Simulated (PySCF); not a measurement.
Gas-phase reaction: Ge3H8 + 3 SiH4 ⇌ 3 H3SiGeH3 + H2

Computed with PySCF and rigid-rotor harmonic-oscillator thermochemistry at 1 bar. † marks an energy on the PBE0/def2-TZVP geometry and frequencies; other levels use their own. All species are closed-shell singlets. Ge: all electrons, no relativistic terms.

PBE/def2-SVP gives ΔH°(298 K) = 22 kJ.

Problem. What do PBE0/def2-TZVP, PBE0/def2-SVP†, r2SCAN/def2-TZVP† give?

Solution. PBE0/def2-TZVP: 24 kJ; PBE0/def2-SVP†: 27 kJ; r2SCAN/def2-TZVP†: 23 kJ. For scale, ΔH°(298 K) is 22 kJ at this level, 37 kJ at ωB97M-V/def2-TZVP†, and runs from 13 to 65 kJ over the 18 levels computed († marks an energy on the PBE0/def2-TZVP geometry).
